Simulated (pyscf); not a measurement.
Single points on ωB97X-D3(BJ)/def2-SVP structures (PySCF, gas phase). MP2 and CC: frozen core, UHF for open shells. ΔMP2 is the change of the MP2 total energy from the triple- to the quadruple-zeta basis.

Question: For the elementary gas-phase step F–Al [singlet] + H₂C=CH₂ -> cyclic C₂H₄AlF (SMILES [F][Al]1[CH2][CH2]1) (singlet surface; none broken, Al–C, Al–C formed), what barrier and reaction energy does CCSD(T)/def2-TZVPP + ΔMP2(QZVPP) give, measured from the separated reactants?

Answer: ΔE‡ = 1.50 eV, ΔE = +0.49 eV. Zero-point energy shifts the barrier by +0.01 eV. It is a cycloaddition, with an imaginary mode of 576i cm⁻¹. cyclic C₂H₄AlF (SMILES [F][Al]1[CH2][CH2]1) lies 1.06 eV over its isomer H₂C=CH–AlH–F (electronic energy, ωB97M-D3(BJ)). This is the saddle that the search found; another between the same sides may lie lower. A restricted solution here is unstable towards spin polarisation, so biradical character is likely and single-reference numbers are less safe. The CCSD(T) − MP2 part came from the unnamed code, without density fitting, on the same reference.
